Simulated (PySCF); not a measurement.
Gas-phase reaction: 2 InH + C4H10 (isobutane) → 2 InCH3 + C2H6

Method: PySCF energies plus ideal-gas RRHO corrections (1 bar). † marks an energy on the PBE0/def2-TZVP geometry and frequencies; other levels use their own. MP2 freezes the core. All species are closed-shell singlets. In: scalar-relativistic def2 core potential, no spin-orbit coupling. InH, InCH3: computed as isolated molecules; such fragments, hydroxides, amides, oligomers or adducts are transient or little studied in the gas. MP2 isn't extrapolated to the basis-set limit.

```json
[
 {"level": "BLYP/def2-TZVP†", "ΔH°(298 K), kJ": "(withheld)"},
 {"level": "M06-2X/def2-TZVP†", "ΔH°(298 K), kJ": "-46"},
 {"level": "MP2/def2-SVP†", "ΔH°(298 K), kJ": "(withheld)"},
 {"level": "MP2/def2-TZVPP†", "ΔH°(298 K), kJ": "-55"},
 {"level": "PBE/def2-SVP", "ΔH°(298 K), kJ": "-25"},
 {"level": "PBE/def2-TZVP†", "ΔH°(298 K), kJ": "(withheld)"},
 {"level": "PBE0/def2-SVP†", "ΔH°(298 K), kJ": "-21"},
 {"level": "r2SCAN/def2-TZVP†", "ΔH°(298 K), kJ": "-44"},
 {"level": "ωB97X-V/def2-TZVP†", "ΔH°(298 K), kJ": "(withheld)"}
]
```

Problem. Complete the blanks.

Solution. 
- BLYP/def2-TZVP†, ΔH°(298 K), kJ: -54
- MP2/def2-SVP†, ΔH°(298 K), kJ: -21
- PBE/def2-TZVP†, ΔH°(298 K), kJ: -48
- ωB97X-V/def2-TZVP†, ΔH°(298 K), kJ: -30
